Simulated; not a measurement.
DFT, PBE, plane waves, the program's default PAW files: K5Te3 (from the phase in space group 87, mp-644) (K10Te6), 16 atoms. Basis and mesh were picked for this test and aren't claimed converged.

```yaml
cell: 10.25, 10.25, 10.25 Å; 95.6, 95.6, 143.4°
task: single point
k mesh: 4×4×4
hamiltonian.xc: pbe
kind_of_files: paw
scf.occupations.method: fermi_dirac
scf.occupations.width: 0.05 eV
output.forces: true
binding of workers (--pin): off
k-point pools (--kpoint-pools): 1
memory maximum (--max-ram): 8GiB
accuracy: medium (default)
basis.precision: auto (default)
basis.xc_grid: 2 (default)
scf.mixing.algorithm: auto (default)
scf.mixing.preconditioner: auto (default)
scf.convergence.dr2_threshold: 6.09838e-07 (default)
scf.lower_state_search: light (default)
k-points after symmetry: 14
bands_at_the_start: 109
electrons: 186
plane waves at Γ: 11895
cutoff (eV): 420
FFT grid: 72×72×72
symmetry_operations: 8
```

One run each.

All on 4 threads. Base settings, kept where nothing else is said: scf.eigensolver.kind = auto (default), scf.eigensolver.mixed_precision = false (default), scf.eigensolver.cushion = auto (default), scf.eigensolver.full_accuracy = false (default), scf.algorithm = auto (default) (scf.eigensolver.max_subspace_factor, scf.eigensolver.real_solve not set). The settings tried:
- scf.eigensolver.kind = davidson, scf.eigensolver.max_subspace_factor = 6
- scf.eigensolver.kind = davidson, scf.eigensolver.mixed_precision = true
- scf.eigensolver.mixed_precision = true
- scf.eigensolver.full_accuracy = true
- scf.algorithm = density_mixing
- scf.eigensolver.kind = davidson
- scf.eigensolver.kind = davidson, scf.eigensolver.max_subspace_factor = 2
- scf.eigensolver.kind = davidson, scf.eigensolver.cushion = true
- scf.eigensolver.real_solve = false
- scf.algorithm = direct_min
- the base settings

**Question.** Which settings need the fewest applications of H to a band, which the most, and do any fail to converge?

**Answer.** Fewest applications of H to a band, with those close behind: scf.eigensolver.real_solve = false (22780); the base settings (22965); scf.algorithm = density_mixing (22965). Most among those that reach the base run's result: scf.algorithm = direct_min (92803). All converged.

```
setting                                                                   applications of H to a band  SCF iterations (all cycles of the run, searches included)        end
------------------------------------------------------------------------  ---------------------------  ---------------------------------------------------------  ---------
scf.eigensolver.real_solve = false                                                              22780                                                          7  converged
the base settings                                                                               22965                                                          7  converged
scf.algorithm = density_mixing                                                                  22965                                                          7  converged
scf.eigensolver.kind = davidson, scf.eigensolver.cushion = true                                 38172                                                          7  converged
scf.eigensolver.kind = davidson, scf.eigensolver.max_subspace_factor = 6                        39208                                                          8  converged
scf.eigensolver.kind = davidson                                                                 39954                                                          8  converged
scf.eigensolver.kind = davidson, scf.eigensolver.mixed_precision = true                         40163                                                          8  converged
scf.eigensolver.mixed_precision = true                                                          40163                                                          8  converged
scf.eigensolver.kind = davidson, scf.eigensolver.max_subspace_factor = 2                        41516                                                          8  converged
scf.eigensolver.full_accuracy = true                                                            60022                                                          7  converged
scf.algorithm = direct_min                                                                      92803                                                          7  converged
```

An iteration's cost differs between solvers, so these counts don't give the time.

Keys are those of the program.
